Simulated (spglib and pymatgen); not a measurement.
This cell was written in a non-standard basis with a shifted origin.

```cif
data_S18Y12
_chemical_formula_sum 'S18 Y12'
_space_group_name_H-M_alt 'P 1'
_space_group_IT_number 1
_cell_length_a 17.63093
_cell_length_b 21.66111
_cell_length_c 22.03346
_cell_angle_alpha 10.548
_cell_angle_beta 150.454
_cell_angle_gamma 152.241
loop_
_space_group_symop_operation_xyz
  'x, y, z'
loop_
_atom_site_label
_atom_site_type_symbol
_atom_site_fract_x
_atom_site_fract_y
_atom_site_fract_z
_atom_site_occupancy
S1 S 0.15887 0.91428 0.32098 1
S2 S 0.02587 0.17638 0.32098 1
S3 S 0.38457 0.22598 0.32098 1
S4 S 0.78287 0.27498 0.32098 1
S5 S 0.96297 0.76868 0.82098 1
S6 S 0.98427 0.03918 0.82098 1
S7 S 0.54197 0.69648 0.82098 1
S8 S 0.51047 0.95868 0.32098 1
S9 S 0.30097 0.79148 0.82098 1
S10 S 0.74127 0.13778 0.82098 1
S11 S 0.38257 0.08818 0.82098 1
S12 S 0.60827 0.39988 0.82098 1
S13 S 0.25667 0.35548 0.82098 1
S14 S 0.75867 0.85788 0.32098 1
S15 S 0.80417 0.54548 0.32098 1
S16 S 0.00847 0.45628 0.82098 1
S17 S 0.46617 0.52268 0.32098 1
S18 S 0.22517 0.61768 0.32098 1
Y1 Y 0.67427 0.21828 0.82098 1
Y2 Y 0.21997 0.85818 0.82098 1
Y3 Y 0.76897 0.39368 0.32098 1
Y4 Y 0.27257 0.57738 0.82098 1
Y5 Y 0.97567 0.21978 0.82098 1
Y6 Y 0.99817 0.92048 0.82098 1
Y7 Y 0.49457 0.73678 0.32098 1
Y8 Y 0.32907 0.28278 0.82098 1
Y9 Y 0.09287 0.09588 0.32098 1
Y10 Y 0.54717 0.45598 0.32098 1
Y11 Y 0.79147 0.09438 0.32098 1
Y12 Y 0.43807 0.03138 0.32098 1
```

Task: Find the space group, the conventional cell and the occupied Wyckoff positions.

Result: Monoclinic, point group 2/m, Pearson symbol mP30; the primitive cell holds 30 atoms. Sites, in one of the equivalent choices of origin:

Space group P2₁/m (No. 11); a = 10.2052 Å, b = 4.0335 Å, c = 17.6309 Å, α = γ = 90.00°, β = 98.66°

| atom | site | symmetry | x | y | z |
|---|---|---|---|---|---|
| Y | 2e | m | 0.1888 | 0.7500 | 0.0205 |
| Y | 2e | m | 0.1243 | 0.7500 | 0.4302 |
| Y | 2e | m | 0.1703 | 0.2500 | 0.2187 |
| Y | 2e | m | 0.8127 | 0.2500 | 0.2794 |
| Y | 2e | m | 0.5134 | 0.2500 | 0.6012 |
| Y | 2e | m | 0.5489 | 0.7500 | 0.1147 |
| S | 2e | m | 0.0516 | 0.7500 | 0.5753 |
| S | 2e | m | 0.7307 | 0.2500 | 0.1270 |
| S | 2e | m | 0.3844 | 0.2500 | 0.0330 |
| S | 2e | m | 0.3616 | 0.2500 | 0.7178 |
| S | 2e | m | 0.0072 | 0.7500 | 0.2681 |
| S | 2e | m | 0.2894 | 0.2500 | 0.3690 |
| S | 2e | m | 0.0492 | 0.2500 | 0.0757 |
| S | 2e | m | 0.3189 | 0.7500 | 0.1821 |
| S | 2e | m | 0.6321 | 0.2500 | 0.4686 |

Structure: Materials Project mp-541289, relaxed with DFT. (spglib and pymatgen; tolerance 0.01 Å.)
